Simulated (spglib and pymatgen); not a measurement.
## MgTa2N3 in P6₃/mcm

Space group P6₃/mcm (No. 193); a = 5.2132 Å, b = 5.2132 Å, c = 10.4584 Å, α = 90.00°, β = 90.00°, γ = 120.00°

| atom | site | symmetry | x | y | z |
|---|---|---|---|---|---|
| Mg | 4d | 3.2 | 0.3333 | 0.6667 | 0.0000 |
| Ta | 6g | m2m | 0.3361 | 0.3361 | 0.7500 |
| Ta | 2b | -3.m | 0.0000 | 0.0000 | 0.0000 |
| N | 12k | ..m | 0.3290 | 0.3290 | 0.1196 |

Q: Generate every atomic position in the conventional cell.

A: 24 atoms, in fractional coordinates:

```tsv
atom	x	y	z
Mg	0.3333	0.6667	0.0000
Mg	0.3333	0.6667	0.5000
Mg	0.6667	0.3333	0.0000
Mg	0.6667	0.3333	0.5000
Ta	0.0000	0.3361	0.2500
Ta	0.0000	0.6639	0.7500
Ta	0.3361	0.0000	0.2500
Ta	0.3361	0.3361	0.7500
Ta	0.6639	0.0000	0.7500
Ta	0.6639	0.6639	0.2500
Ta	0.0000	0.0000	0.0000
Ta	0.0000	0.0000	0.5000
N	0.0000	0.3290	0.6196
N	0.0000	0.3290	0.8804
N	0.0000	0.6710	0.1196
N	0.0000	0.6710	0.3804
N	0.3290	0.0000	0.6196
N	0.3290	0.0000	0.8804
N	0.3290	0.3290	0.1196
N	0.3290	0.3290	0.3804
N	0.6710	0.0000	0.1196
N	0.6710	0.0000	0.3804
N	0.6710	0.6710	0.6196
N	0.6710	0.6710	0.8804
```

The structure is the DFT-relaxed one (GGA, GGA+U or r2SCAN) of Materials Project entry mp-39105. (spglib and pymatgen; tolerance 0.01 Å.)
